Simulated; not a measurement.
Output of an unnamed-code run (abridged):

```
WARN output.stress: scf.convergence.dr2_threshold = 1e-7 eV (the SCF's general default) is looser than the 2e-10 eV advised for a printed stress (1e-10 eV for …
WARN output.stress: scf.exx.energy_threshold = 1e-6 eV is looser than the 2e-8 eV advised for a stress under a hybrid functional (1e-8 eV for each atom of the …
WARN dft: RAYON_NUM_THREADS=1 ignored (pool sized by the plan → 1); use --threads N
Pseudopotentials: kind: paw
Pseudopotential: Ba, paw, valence charge 10
Pseudopotential: S, paw, valence charge 6
Crystal: 2 atoms, lattice volume = 72.224 Å³
Basis set: ecut = 420 eV, 1411 PW (Γ), exchange–correlation on 64×64×64 points (8 copies of the dense FFT grid, shifted against one another)
Bands: 12, of which v1, the nominal top of the filled ones, is band 8 counted from 1 (7 counted from 0)
Symmetry: 48 space group operations
Space group: Fm-3m (ITA 225), of the structure as read, at distance tolerance 4.2e-5 Å
k-points: 10 of 125
PAW frozen core: Ba, regenerated for the run's functional, and the local potential with it
PAW frozen core: S, regenerated for the run's functional, and the local potential with it
Initial density: superposition of atomic densities (neutral atoms: chi_scale 0, normalization atom), corrected by the library's trained network
Initial wavefunctions: pseudopotential atomic-orbital guess
Eigensolver: davidson
Functional: x = pbe(κ = 0.804, μ = 0.2195149727645171), c = pbe(β = 0.06672455060314922), warm-up for x = 0.75 pbe(κ = 0.804, μ = 0.2195149727645171) + 0.25 exact, c = pbe(β = 0.06672455060314922)
   [... inner SCF lines left out ...]
SCF 1 stopped early in 2 iterations: F = -6855.806120 eV  dr2 = 1.78e-4
Functional: x = 0.75 pbe(κ = 0.804, μ = 0.2195149727645171) + 0.25 exact, c = pbe(β = 0.06672455060314922)
Exchange kernel: α = 0.2500, full range, Wigner–Seitz truncation, v(0) = 15030.5008 eV·Å³, q-mesh 5×5×5, nearest image of the exchange supercell L = 23.37 Å, …
SCF 2 stopped early in 6 iterations: F = -6860.556123 eV  dr2 = 2.97e-6
hybrid outer 1: dexx = +5.950e-3 eV, tail = 6.39e-6 eV
Exchange kernel: α = 0.2500, full range, Wigner–Seitz truncation, v(0) = 15030.5008 eV·Å³, q-mesh 5×5×5, nearest image of the exchange supercell L = 23.37 Å, …
SCF 3 converged in 3 iterations: F = -6860.556128 eV  dr2 = 4.30e-9
hybrid outer 2: dexx = +1.350e-7 eV, tail = 1.26e-8 eV, Δε = 5.52e-4 eV (about 2.74e-5 eV left of the loop's levels)
hybrid SCF converged: 2 outer / 9 inner (+2 warm-up), last move |dexx| = 1.35e-7 eV, tail = 1.26e-8 eV
Stability not checked (fock_operator)
Free energy (F): -6860.556128 eV
Frozen-core exchange: fock
Harris-Foulkes:  -6860.556128 eV  (|F-HF|=2.63e-9)
Internal energy: -6860.556128 eV  (E = F + TS)
E sigma→0 (E₀):  -6860.556128 eV
Fermi energy:    5.891761 eV
--- Per-component energies (eV) ---
  E_band       = -94.542662
  E_kinetic    = 273.476046
  E_local      = -439.327923  (includes V_loc(G=0)·N_el)
  E_nonlocal   = 84.297332
  E_hartree    = 138.799665
  E_xc         = -204.809700
  E_vxc        = -173.094546  (∫ρ·V_xc dr)
  E_exx        = -36.702796  (= α·E_x^exact, valence–valence)
  E_paw        = -5854.517765  (= ΣΔE_a)
  E_vpaw       = -44.086948  (= ΣTr[D̂ρ^β])
  E_aug_tail   = 0.000000  (compensation charges beyond the density's cutoff)
  E_ewald      = -821.530865
  E_core_change = -0.240120  (= ΣΔE_core)
  E_smearing   = -0.000000  (= −TS)
  E_closure    = -0.000004  (closes the sum)
  Σ components = -6860.556128   (vs F -6860.556128, Δ=-9.09e-13)
--- Forces (eV/Å), atoms counted from 1 ---
  atom   1  Ba    -0.00000000    -0.00000000     0.00000000
  atom   2  S      0.00000000    -0.00000000     0.00000000
  max |Σ_I F_I| component: 4.70e-30 eV/Å
--- Stress (GPa, compression-positive) ---
       -3.381779      -0.000000      -0.000000
        0.000000      -3.381779       0.000000
       -0.000000      -0.000000      -3.381779
  P = ⅓ Tr σ = -3.3818 GPa (-33.818 kbar)
  The stress holds the Pulay correction. Without it, at fixed plane waves, as pw.x and ABINIT print it: P = -3.3870 GPa
--- Band table (eV; the first three rows and the last of 10) ---
  k-point 0: bands = ["-24.2440", "-8.2425", "-8.2425", "-8.2425", "-7.4133", "3.8721", "3.8721", "3.8721", "8.6696", "9.5364", "9.5364", "9.5364"]
  k-point 1: bands = ["-24.2337", "-8.7086", "-8.2515", "-8.2515", "-6.9081", "3.0814", "3.4965", "3.4965", "9.4730", "9.9928", "10.0685", "10.0685"]
  k-point 2: bands = ["-24.2168", "-9.1400", "-8.2659", "-8.2659", "-6.4091", "2.1643", "3.0061", "3.0061", "10.2569", "11.3156", "11.3961", "11.3961"]
  k-point 9: bands = ["-24.2071", "-8.8193", "-8.4494", "-8.3958", "-6.7988", "2.7634", "3.1512", "3.3985", "9.2587", "10.6329", "11.5244", "12.5209"]
```

The structure:

```xyz
2
Lattice="0.0000 3.3053 3.3053 3.3053 0.0000 3.3053 3.3053 3.3053 0.0000" Properties=species:S:1:pos:R:3 pbc="T T T"
Ba     0.0000     0.0000     0.0000
S      3.3053     3.3053     3.3053
```

Write an input that gives this output.

Other spellings and defaults could give the same log, and not every line can be read from it. The input that was run (DFT, PBE0, plane waves, default PAW files made with PBE):

Input for the unnamed code:
```yaml
crystal:
  lattice:
    - [0.000000, 3.305349, 3.305349]
    - [3.305349, 0.000000, 3.305349]
    - [3.305349, 3.305349, 0.000000]
  atoms:
    - { symbol: Ba, position: [0.000000, 0.000000, 0.000000] }
    - { symbol: S, position: [0.500000, 0.500000, 0.500000] }
basis:
  ecutwfc: 420.0
kpoints:
  mp_grid: { grid: [5, 5, 5] }
hamiltonian:
  xc: pbe0
  pseudopotentials: { kind: paw }
scf:
  occupations: { method: gaussian, width: 0.01 }
output:
  forces: true
  eigenvalues: true
  stress: true
```

The starting cell comes from a database of computed structures (which also holds hypothetical and non-ambient phases and stackings), without a prior relaxation at this level. Its lattice was rescaled by a random factor within 2.5 % of one. With a pressure of about -3 GPa the cell is away from its equilibrium volume at this level. The unnamed code's pressure includes its estimate of the finite-basis (Pulay) stress. Another mesh or the band path of this cell gives a smaller gap, so this value is not converged in the mesh.

The unnamed code is a quantum-chemistry and plane-wave program.
